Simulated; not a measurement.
A self-consistent single point of Sr4Bi2O (P1, 7 atoms in the cell) with the unnamed code.

Computed with HSE06, default PAW files made with PBE (plane waves; the unnamed code).

```xyz
7
Lattice="-2.5150 2.5150 8.8261 2.5150 -2.5150 8.8261 2.5150 2.5150 -8.8261" Properties=species:S:1:pos:R:3 pbc="T T T"
Sr     0.0216     0.0357    14.7736
Sr     0.0273     0.0229     3.0120
Sr     0.0297     2.4976     8.8474
Sr     2.5153     0.0089     8.7797
Bi    -0.0335     0.0479    11.2437
Bi    -0.0553    -0.0142     6.3266
O      0.0100    -0.0839    17.4421
```

Reference input (self-consistent single point, DFT, HSE06, plane waves, default PAW files made with PBE): basis.ecutwfc = 420 eV; kpoints.mp_grid.grid = 2 2 3; hamiltonian.xc = hse06; hamiltonian.pseudopotentials = {kind: paw} (the program's default PAW files); scf.occupations.method = gaussian; scf.occupations.width = 0.02 eV. This run's input differs from it in these lines:

```diff
@@ -23,2 +23,3 @@
   occupations: { method: gaussian, width: 0.02 eV }
+  exx: { singularity: gygi_baldereschi }
 output:
```

Output, abridged:

```
   [... inner SCF lines left out ...]
SCF 1 stopped early in 5 iterations: F = -39545.247035 eV  dr2 = 4.14e-5
Functional: x = pbe(κ = 0.804, μ = 0.2195149727645171) + 0.25 (exact − pbe) at short range (hse, ω = 0.20786987370883472 Å⁻¹), c = pbe(β = 0.06672455060314922); HSE06 as pw.x's `hse` composes it (authors' and Libxc's form: `xc: wpbeh`)
Exchange kernel: α = 0.2500, screened, ω = 0.2079 Å⁻¹, Gygi–Baldereschi correction, v(0) = 1046.3972 eV·Å³, q-mesh 2×2×3, nearest image of the exchange supercell L = 13.85 Å, pair-density grid 36×36×60, without the augmentation charges, whose [...]
   [... lines left out ...]
hybrid outer 2: dexx = +4.797e-7 eV, tail = 1.80e-8 eV, Δε = 1.56e-3 eV (about 4.14e-5 eV left of the loop's levels), ΔF = 1.34e-2 eV/Å (tail 1.52e-3)
Exchange kernel: α = 0.2500, screened, ω = 0.2079 Å⁻¹, Gygi–Baldereschi correction, v(0) = 1046.3972 eV·Å³, q-mesh 2×2×3, nearest image of the exchange supercell L = 13.85 Å, pair-density grid 36×36×60, without the augmentation charges, whose [...]
SCF 4 converged in 2 iterations: F = -39563.494272 eV  dr2 = 4.50e-10
hybrid outer 3: dexx = +4.356e-10 eV, tail = 9.77e-10 eV, Δε = 4.95e-5 eV (about 1.34e-5 eV left of the loop's levels), ΔF = 2.36e-5 eV/Å (tail 1.45e-4)
hybrid SCF converged: 3 outer / 14 inner (+5 warm-up), last move |dexx| = 4.36e-10 eV, tail = 9.77e-10 eV
Stability not checked (fock_operator)
Free energy (F): -39563.494272 eV
Frozen-core exchange: fock
Internal energy: -39563.494272 eV  (E = F + TS)
E sigma→0 (E₀):  -39563.494272 eV
Fermi energy:    8.582376 eV
--- Forces (eV/Å), atoms counted from 1 ---
  atom   1  Sr    -0.06637537    -0.11964782    -0.05372465
  atom   2  Sr    -0.06092190    -0.00791114     0.12558679
  atom   3  Sr    -0.14630989     0.05952718    -0.30194892
  atom   4  Sr     0.01557984    -0.16253222    -0.09283334
   [... lines left out ...]
  atom   7  O     -0.03059645     0.37351975     0.06715405
--- Stress (GPa, compression-positive) ---
       -0.453922      -0.027297      -0.054308
       -0.027297      -0.220872      -0.051465
       -0.054308      -0.051465      -0.058493
  P = ⅓ Tr σ = -0.2444 GPa (-2.444 kbar)
  The stress holds the Pulay correction. Without it, at fixed plane waves, as pw.x and ABINIT print it: P = -0.2937 GPa
```

The run converged, with 19 iterations in all over 4 SCF loops. Against the reference run the pressure stays at -0.24 GPa, the largest force stays at 0.381 eV/Å and the gap on the mesh hardly changes (1.611 to 1.612 eV).

The starting cell comes from a database of computed structures (which also holds hypothetical and non-ambient phases and stackings), without a prior relaxation at this level. Its atoms were displaced at random from the sites of space group no. 107. Spin-orbit coupling is off. The unnamed code's pressure includes its estimate of the finite-basis (Pulay) stress.

Cost on one core of a shared machine: roughly 2 min.

Keys are those of the unnamed code.
